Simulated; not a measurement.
H2B2, SMILES `B=B` (lower triplet) (charge 0, multiplicity 3). The linear singlet lies higher and needs more than one determinant, so no gap is given.

Cartesian coordinates (Å):
SMILES: B=B
```xyz
4

B     -0.7521     0.0208     0.2071
B      0.7521    -0.0219     0.2657
H     -1.9226     0.0558     0.1617
H      1.9226    -0.0547     0.3113
```
Charge 0, spin multiplicity 3.

**Question.** Give the natural occupations of the active orbitals, the CASSCF energy and the corrected energy for frozen-core fic-MRCISD+Q@CASSCF(8e,10o)/cc-pVTZ // B3LYP-D3(BJ)/def2-TZVP.

**Answer.** 
```
Property                                                                      Value
-----------------------  ----------------------------------------------------------
natural occupations      1.98, 1.98, 1.97, 0.98, 0.98, 0.03, 0.02, 0.02, 0.02, 0.01
CASSCF energy                                                           -50.5077 Ha
corrected energy                                                        -50.6298 Ha
weight of the reference                                                       0.950
```
